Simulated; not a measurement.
SiC (zinc blende; 3C polytype), cell Si32C32, with the crystal as the starting point [in the run: it stayed crystalline; mean temperature 299 K (target 300 K)]; MD at a mean temperature of 299 K and a mean pressure of -0.2 GPa, 3.0 ps sampled (in preparation the cell's shape was held), k-points: Γ only, no spin polarisation or spin-orbit coupling.

Prepared by CHGNet MD, then a few hundred DFT steps. Nuclei are classical, so zero-point motion is missing. On the run's last frame a denser k-mesh moved the forces by 0.033 eV/Å rms, the static pressure by -0.27 GPa and the free energy by -66 meV/atom, which is about how far such values are converged. Warnings of the run: stress scf threshold loose, symmetry auto disabled.

### Question
Estimate the first peak of g(C-C); volume per atom that the program with PBEsol returns for this input.

### Answer

| Quantity | Value |
|---|---|
| first peak of g(C-C) | 3.09 Å, height 14.0 |
| volume per atom | 10.4 Å³ |
